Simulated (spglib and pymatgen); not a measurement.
```yaml
crystal:
  lattice:
    - [7.43448, 0.00000, 0.00000]
    - [-3.71724, 6.43845, 0.00000]
    - [0.00000, 0.00000, 4.06724]
  atoms:
    - { symbol: Tb, position: [0.58798, 0.00000, 0.00000] }
    - { symbol: Tb, position: [0.41202, 0.41202, 0.00000] }
    - { symbol: Tb, position: [0.00000, 0.58798, 0.00000] }
    - { symbol: Mg, position: [0.24248, 0.00000, 0.50000] }
    - { symbol: Mg, position: [0.75752, 0.75752, 0.50000] }
    - { symbol: Mg, position: [0.00000, 0.24248, 0.50000] }
    - { symbol: Pd, position: [0.33333, 0.66667, 0.50000] }
    - { symbol: Pd, position: [0.66667, 0.33333, 0.50000] }
    - { symbol: Pd, position: [0.00000, 0.00000, 0.00000] }
```

Question: Compute the reciprocal basis b1, b2, b3 (a_i·b_j = 2π δ_ij).

Answer: rows in 1/Å:
```
0.8451  0.4879  0.0000
0.0000  0.9759  0.0000
0.0000  0.0000  1.5448
```

Zone volume 1.274 Å⁻³.

Question: Reduce the Γ-centred 12×12×12 Monkhorst–Pack mesh by symmetry and time reversal: how many points are left?

Answer: 133 of 1728.

Structure: Materials Project mp-1207014, relaxed with DFT. Worked out with spglib and pymatgen to 0.01 Å.
